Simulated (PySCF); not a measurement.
Gas-phase reaction: Ga₂H₆ → 2 GaH + 4 H

Method: PySCF energies plus ideal-gas RRHO corrections (1 bar). † marks an energy on the PBE0/def2-TZVP geometry and frequencies; other levels use their own. MP2 and CCSD(T) freeze the core. 6-31G* has spherical d functions here. Open shells (unrestricted): H (multiplicity 2); the rest are closed-shell singlets. Ga: all electrons, no relativistic terms. Ga₂H₆, GaH: computed as isolated molecules; such fragments, hydroxides, amides, oligomers or adducts are transient or little studied in the gas. MP2 isn't extrapolated to the basis-set limit; its ΔH°(298 K) is 1072.8 kJ in def2-SVP and 1125.1 kJ in def2-TZVPP. CCSD(T) isn't extrapolated to the basis-set limit; its ΔH°(298 K) is 1087.1 kJ in def2-SVP and 1145.3 kJ in def2-TZVPP. The harmonic model lacks anharmonicity and excited electronic states, which grow with temperature; levels with a mode under 35 cm⁻¹ are left out.

| level | ΔE electronic, kJ | ΔH°(298 K), kJ | ΔS°(298 K), J/K | ΔG°(800 K), kJ |
|---|---|---|---|---|
| CCSD(T)/def2-TZVPP† | 1214 | 1145 | 561 | 685 |
| HF/6-31G* | 919 | 850 | 562 | 389 |
| MP2/def2-SVP† | 1141 | 1073 | 561 | 612 |
| PBE0/def2-TZVP | 1174 | 1105 | 561 | 645 |
| ωB97X-V/def2-TZVP† | 1210 | 1142 | 561 | 682 |
ΔH° is lowest at HF/6-31G* and highest at CCSD(T)/def2-TZVPP†. No reference value is set beside these.
